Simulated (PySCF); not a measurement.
Gas-phase reaction: 4 GeH₂Cl₂ = Ge₂H₆ + H₂ + 2 GeCl₄

Computed with PySCF and rigid-rotor harmonic-oscillator thermochemistry at 1 bar. † marks an energy on the PBE0/def2-TZVP geometry and frequencies; other levels use their own. MP2 freezes the core. 6-31G* has spherical d functions here. All species are closed-shell singlets. Ge: all electrons, no relativistic terms. MP2 isn't extrapolated to the basis-set limit; its ΔH°(298 K) is -11.9 kJ in def2-SVP and -13.1 kJ in def2-TZVPP. The harmonic model lacks anharmonicity and excited electronic states, which grow with temperature; levels with a mode under 35 cm⁻¹ are left out. Internal rotation in Ge₂H₆ is treated as a harmonic vibration of one conformer, which makes the entropy rough.

ΔH° and ΔS° at 298 K: HF/6-31G* 68 kJ, -80 J/K; HF/def2-TZVP† 58 kJ, -75 J/K; M06-2X/def2-TZVP† 10 kJ, -75 J/K; MP2/def2-SVP† -12 kJ, -75 J/K.

With the heat capacities included, give log10 K (1 bar) at 600, 800, 1200, 2000, 2500 K from HF/6-31G*, HF/def2-TZVP†, M06-2X/def2-TZVP†, MP2/def2-SVP†.


```tsv
T (K)	HF/6-31G*	HF/def2-TZVP†	M06-2X/def2-TZVP†	MP2/def2-SVP†
600	-9.8	-8.6	-4.5	-2.6
800	-8.1	-7.2	-4.1	-2.6
1200	-6.3	-5.6	-3.6	-2.6
2000	-4.7	-4.3	-3.1	-2.5
2500	-4.3	-3.9	-2.9	-2.5
```
